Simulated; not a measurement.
Spin states of Al(Me)(OH)2, started from a rough parent molecule geometry. Each multiplicity (1, 3) was relaxed separately from this start (or a copy with other small noise):

```xyz
9

Al     0.4212     0.3371     0.0800
C     -1.0665    -0.8975    -0.1007
H     -0.7552    -1.8324    -0.5827
H     -1.9303    -0.5019    -0.6574
H     -1.4385    -1.2108     0.8864
O      0.2972     1.8139    -0.7704
H      0.2491     2.6657    -1.1797
O      1.7489    -0.0304     0.8872
H      2.4741    -0.3437     1.4374
```

Charge 0. Energies are electronic, without zero-point terms. Runs at multiplicity 5 are not shown (unconverged, doubtful or too high), so this orders the listed states alone. The multiplicity alone is fixed; the spatial state is the one that the search reached.

Results with PBE0/def2-TZVP (unrestricted):

```csv
state,ΔE (kcal/mol),<S²>,point group,bonding,Hessian
singlet,0.0,0.00,C1,"same bonds, trigonal planar",minimum
triplet,81.7,2.01,Cs,complex of AlH2O2 + CH3 (closest contact H···O 2.9 Å),minimum of the loosely bound pieces
```

- singlet: distances Al1–C2 1.940 Å, Al1–O6 1.695 Å, Al1–O8 1.700 Å; angles at Al1 116, 119, 124°.
- triplet: distances Al1–O6 1.706 Å, Al1–O8 1.707 Å; angles at Al1 116°.

triplet: Which piece holds the spin is not read from the run.
triplet: Distances between the pieces and their soft modes are only loosely converged.
